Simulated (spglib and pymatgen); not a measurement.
# K2NaAlP2 structure problem

```yaml
crystal:
  lattice:
    - [-3.30798, 7.28683, 3.13524]
    - [3.30798, -7.28683, 3.13524]
    - [3.30798, 7.28683, -3.13524]
  atoms:
    - { symbol: K, position: [0.67640, 0.24204, 0.91844] }
    - { symbol: K, position: [0.32360, 0.75796, 0.08156] }
    - { symbol: K, position: [0.82360, 0.74204, 0.56564] }
    - { symbol: K, position: [0.17640, 0.25796, 0.43436] }
    - { symbol: Na, position: [0.75000, 0.25000, 0.50000] }
    - { symbol: Na, position: [0.25000, 0.75000, 0.50000] }
    - { symbol: Al, position: [0.25000, 0.25000, 0.00000] }
    - { symbol: Al, position: [0.75000, 0.75000, 0.00000] }
    - { symbol: P, position: [0.40928, 0.30211, 0.71139] }
    - { symbol: P, position: [0.59072, 0.69789, 0.28861] }
    - { symbol: P, position: [0.09072, 0.80211, 0.89283] }
    - { symbol: P, position: [0.90928, 0.19789, 0.10717] }
```

Task: Give the reciprocal lattice vectors (with 2π) and the volume of the Brillouin zone.

Result: rows in 1/Å:
```
0.0000  0.4311  1.0020
0.9497  0.0000  1.0020
0.9497  0.4311  0.0000
```

Zone volume 0.8206 Å⁻³.

Task: How many irreducible k-points remain of a Γ-centred 8×8×8 mesh, with time reversal?

Result: 95 of 512.

Structure: Materials Project mp-9068, relaxed with DFT. (spglib and pymatgen; tolerance 0.01 Å.)
